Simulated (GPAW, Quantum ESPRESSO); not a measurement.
A Quantum ESPRESSO input for a self-consistent single point of CoIr (P1, 2 atoms in the cell) (DFT, LDA (PZ), plane waves, GBRV 1.5 ultrasoft (LDA) pseudopotentials):

```fortran
&control
  calculation = 'scf'
  prefix = 'scf'
  outdir = './work'
  pseudo_dir = './'
  tprnfor = .true.
  tstress = .true.
/
&system
  ibrav = 0
  celldm(1) = 5.05433708
  nat = 2
  ntyp = 2
  ecutwfc = 50
  ecutrho = 400
  occupations = 'smearing'
  smearing = 'gaussian'
  degauss = 0.0147
  nspin = 2
  starting_magnetization(1) = 0.176
/
&electrons
  conv_thr = 1.0d-9
  mixing_beta = 0.4
/
ATOMIC_SPECIES
Co    58.9332  co_lda_v1.2.uspp.F.UPF
Ir   192.2170  ir_lda_v1.2.uspp.F.UPF
CELL_PARAMETERS alat
   1.00000000     0.00000000     0.00000000
  -0.50000000     0.86602534     0.00000000
   0.00000000     0.00000000     1.53385876
ATOMIC_POSITIONS crystal
Co   -0.00588100    0.00163900   -0.01170700
Ir    0.67254800    0.33169400    0.51170700
K_POINTS automatic
9 9 5  0 0 0
```

Translate this input to GPAW.

One input that does it (others would too):

```python
from ase import Atoms
from ase.units import GPa
from gpaw import GPAW

atoms = Atoms(['Co', 'Ir'],
              cell=[[2.674640, 0.000000, 0.000000],
                    [-1.337320, 2.316306, 0.000000],
                    [0.000000, 0.000000, 4.102520]],
              scaled_positions=[[-0.005881, 0.001639, -0.011707],
                                [0.672548, 0.331694, 0.511707]],
              pbc=True)

atoms.set_initial_magnetic_moments([3.0, 0.0])

calc = GPAW(spinpol=True,
            mode={'name': 'pw', 'ecut': 850},
            xc='LDA',
            kpts=(9, 9, 5),
            occupations={'name': 'methfessel-paxton', 'width': 0.2, 'order': 0},
            nbands=-6,
            convergence={'density': 1e-05, 'energy': 1e-05},
            symmetry={'symmorphic': False, 'tolerance': 0.0005},
            maxiter=100)

atoms.calc = calc

energy = atoms.get_potential_energy()
print('Energy (eV):', round(energy, 6))
forces = atoms.get_forces()
print('Forces (eV/Ang):')
print(forces.round(5))
stress = atoms.get_stress()
print('Stress (GPa, Voigt):', (stress / GPa).round(4))
```

Basis settings and potentials, where a program has them, do not carry over. This input uses DFT LDA (Perdew-Wang 92), plane waves, GPAW PAW datasets LDA (gpaw-data 1.0.1). LDA parametrisations can differ slightly between programs.

The starting cell comes from a database of computed structures (which also holds hypothetical and non-ambient phases and stackings), without a prior relaxation at this level. Its atoms were displaced at random from the sites of space group no. 187.
